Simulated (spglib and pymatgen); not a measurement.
```yaml
crystal:
  lattice:
    - [-2.13089, 2.13089, 7.86565]
    - [2.13089, -2.13089, 7.86565]
    - [2.13089, 2.13089, -7.86565]
  atoms:
    - { symbol: Sm, position: [0.32294, 0.32294, 0.00000] }
    - { symbol: Sm, position: [0.67706, 0.67706, 0.00000] }
    - { symbol: Sc, position: [0.50000, 0.00000, 0.50000] }
    - { symbol: Sc, position: [0.00000, 0.50000, 0.50000] }
    - { symbol: Si, position: [0.87598, 0.87598, 0.00000] }
    - { symbol: Si, position: [0.12402, 0.12402, 0.00000] }
```

**Question.** Give the reciprocal lattice vectors (with 2π) and the volume of the Brillouin zone.

**Answer.** rows in 1/Å:
```
0.0000  1.4743  0.3994
1.4743  0.0000  0.3994
1.4743  1.4743  0.0000
```

Zone volume 1.736 Å⁻³.

**Question.** Reduce the Γ-centred 8×8×8 Monkhorst–Pack mesh by symmetry and time reversal: how many points are left?

**Answer.** 59 of 512.

Coordinates from mp-8320 of the Materials Project (computed, not measured). (spglib and pymatgen; tolerance 0.01 Å.)
